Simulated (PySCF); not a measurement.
Gas-phase reaction: Ag + Cl ⇌ AgCl

Energies from PySCF (xtb for GFN2), thermal terms from the rigid-rotor harmonic-oscillator model, ideal gas at 1 bar. † marks an energy on the PBE0/def2-TZVP geometry and frequencies; other levels use their own. MP2 and CCSD(T) freeze the core. Open shells (unrestricted): Ag (multiplicity 2), Cl (multiplicity 2, electronic degeneracy 6); the rest are closed-shell singlets. GFN2 has no spin-polarisation term. Spin-orbit splitting is ignored; it lowers the true energy and changes the entropy of Cl. Ag: scalar-relativistic def2 core potential, no spin-orbit coupling. MP2 isn't extrapolated to the basis-set limit; its ΔH°(298 K) is -284.2 kJ in def2-SVP and -306.5 kJ in def2-TZVPP. CCSD(T) isn't extrapolated to the basis-set limit; its ΔH°(298 K) is -275.6 kJ in def2-SVP and -292.6 kJ in def2-TZVPP. The harmonic model lacks anharmonicity and excited electronic states, which grow with temperature; levels with a mode under 35 cm⁻¹ are left out.

ΔH° and ΔS° at 298 K: BLYP/def2-TZVP† -281 kJ, -95 J/K; CCSD(T)/def2-TZVPP† -293 kJ, -95 J/K; GFN2-xTB -432 kJ, -95 J/K; M06-2X/def2-TZVP† -300 kJ, -95 J/K; MP2/def2-SVP† -284 kJ, -95 J/K.

**Question.** With the heat capacities included, give log10 K (1 bar) at 500, 800, 1200, 1400, 1800 K from BLYP/def2-TZVP†, CCSD(T)/def2-TZVPP†, GFN2-xTB, M06-2X/def2-TZVP†, MP2/def2-SVP†.

**Answer.** 
```csv
T (K),BLYP/def2-TZVP†,CCSD(T)/def2-TZVPP†,GFN2-xTB,M06-2X/def2-TZVP†,MP2/def2-SVP†
500,24.3,25.6,40.1,26.4,24.7
800,13.3,14.0,23.1,14.6,13.5
1200,7.1,7.6,13.7,8.0,7.2
1400,5.3,5.8,10.9,6.1,5.4
1800,2.9,3.3,7.3,3.5,3.0
```
